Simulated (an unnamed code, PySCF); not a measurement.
Gas-phase reaction (SMILES): c1cn[nH]c1 + 3 C (CH4) + 2 N (NH3) → C=C (C2H4) [ethene] + C=N (CH3N) + CC (C2H6) + CN (CH5N) [methanamine] + NN (N2H4) [hydrazine]; bond separation energy.

Each molecule is optimised on its own at B3LYP-D3(BJ)/def2-TZVP (unnamed code), one conformer each, not searched for the lowest. Cores are frozen in the correlated levels unless marked. Spin-orbit coupling is left out. Non-relativistic. CBS marks a two-point X^-3 extrapolation of the correlation energy; Hartree-Fock from the larger set. [CCSD(T)-MP2]/basis is that difference in the basis named. Thermal terms are rigid-rotor harmonic-oscillator values from B3LYP-D3(BJ) frequencies (unnamed code or PySCF) at 298.15 K and 1 atm. 1 Eh = 627.5095 kcal/mol.

| species | E, RI-MP2/CBS(cc-pVTZ,cc-pVQZ)+[CCSD(T)-MP2]/cc-pVTZ (unnamed code) (Eh) | E, wB97M-V/def2-TZVPD (unnamed code) (Eh) | H - E (Eh) | G - E (Eh) |
|---|---|---|---|---|
| c1cn[nH]c1 | -225.92968 | -226.20803 | 0.07581 | 0.04487 |
| C (CH4) | -40.46125 | -40.49098 | 0.04840 | 0.02728 |
| C=C (C2H4) | -78.47961 | -78.56640 | 0.05494 | 0.03009 |
| C=N (CH3N) | -94.52169 | -94.62315 | 0.04365 | 0.01788 |
| CC (C2H6) | -79.71807 | -79.79204 | 0.07887 | 0.05302 |
| CN (CH5N) | -95.75026 | -95.83871 | 0.06816 | 0.04085 |
| N (NH3) | -56.50668 | -56.55014 | 0.03799 | 0.01614 |
| NN (N2H4) | -111.76124 | -111.86505 | 0.05736 | 0.03121 |

Question: Work out ΔE and ΔH, ΔG, ΔS and the equilibrium constant at 298.15 K at the first level, then ΔH at the second.

Answer: 
1. ΔE = [(-78.47961) + (-94.52169) + (-79.71807) + (-95.75026) + (-111.76124)] - [(-225.92968) + 3×(-40.46125) + 2×(-56.50668)] = 0.09592 Eh = 60.2 kcal/mol at RI-MP2/CBS(cc-pVTZ,cc-pVQZ)+[CCSD(T)-MP2]/cc-pVTZ.
2. The terms H - E add up to 0.00599 Eh, so ΔH = (0.09592 + (0.00599))×627.5095 = 63.9 kcal/mol.
3. The terms G - E add up to 0.01406 Eh, so ΔG = 69.0 kcal/mol, and ΔS = (0.00599 - (0.01406))×627509.5/298.15 = -17.0 cal/(mol K).
4. log10 K = -ΔG/(RT ln 10) = -50.6, with RT ln 10 = 1.3642 kcal/mol.
5. At wB97M-V/def2-TZVPD the same steps give ΔE = 60.2 and ΔH = 63.9 kcal/mol, a shift of +0.0 from the first level.
6. Tabulated enthalpies of formation (c1cn[nH]c1 42.9 kcal/mol, CRC Handbook; C (CH4) -17.8 kcal/mol, ATcT 1.112; C=C (C2H4) 12.6 kcal/mol, ATcT 1.112; C=N (CH3N) 21.2 kcal/mol, ATcT 1.112; CC (C2H6) -20.0 kcal/mol, ATcT 1.112; CN (CH5N) -5.0 kcal/mol, ATcT 1.112; N (NH3) -10.9 kcal/mol, ATcT 1.112; NN (N2H4) 22.8 kcal/mol, ATcT 1.112) give ΔH = 63.9, so the errors are +0.0 and +0.0 kcal/mol; the tables hold anharmonic motion, scalar relativity, and any other conformers, which both levels lack, and core correlation, which the frozen-core level lacks. G2/97 and CRC values are older and not checked against later work.
